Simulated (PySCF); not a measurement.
Gas-phase reaction: CrO₃ + 2 F ⇌ CrO₂F₂ + O

Computed with PySCF (xtb for GFN2) and rigid-rotor harmonic-oscillator thermochemistry at 1 bar. S°(298 K) at PBE0/def2-TZVP differs from the NASA 1993 table for CrO₃ (+11 J/mol/K); whether the harmonic model or the table's entry is off was not settled. † marks an energy on the PBE0/def2-TZVP geometry and frequencies; other levels use their own. MP2 and CCSD(T) freeze the core. Open shells (unrestricted): F (multiplicity 2, electronic degeneracy 6), O (multiplicity 3, electronic degeneracy 9); the rest are closed-shell singlets. GFN2 has no spin-polarisation term. Spin-orbit splitting is ignored; it lowers the true energy and changes the entropy of F, O. MP2 isn't extrapolated to the basis-set limit; its ΔH°(298 K) is -488.6 kJ in def2-SVP and -467.6 kJ in def2-TZVPP. CCSD(T) isn't extrapolated to the basis-set limit; its ΔH°(298 K) is -422.1 kJ in def2-SVP and -450.7 kJ in def2-TZVPP. The harmonic model lacks anharmonicity and excited electronic states, which grow with temperature; levels with a mode under 35 cm⁻¹ are left out. Strong static correlation: CrO₃. Warning, large T1 diagnostic: CrO₂F₂, CrO₃ (CCSD(T)/def2-SVP†, CCSD(T)/def2-TZVPP†).

```tsv
level	ΔE electronic, kJ	ΔH°(298 K), kJ	ΔS°(298 K), J/K	ΔG°(1000 K), kJ
CCSD(T)/def2-SVP†	-426	-422	-134	-289
CCSD(T)/def2-TZVPP†	-454	-451	-134	-317
GFN2-xTB	-323	-321	-128	-194
HF/def2-TZVP†	-423	-419	-134	-286
MP2/def2-TZVPP†	-471	-468	-134	-334
PBE/def2-SVP	-488	-485	-131	-354
PBE/def2-TZVP†	-480	-477	-134	-343
PBE0/def2-TZVP	-465	-462	-134	-328
r2SCAN/def2-TZVP†	-487	-484	-134	-350
ωB97M-V/def2-TZVP†	-471	-467	-134	-334
ωB97X-V/def2-TZVP†	-473	-469	-134	-335
```
ΔH° is lowest at PBE/def2-SVP and highest at GFN2-xTB. No reference value is set beside these.
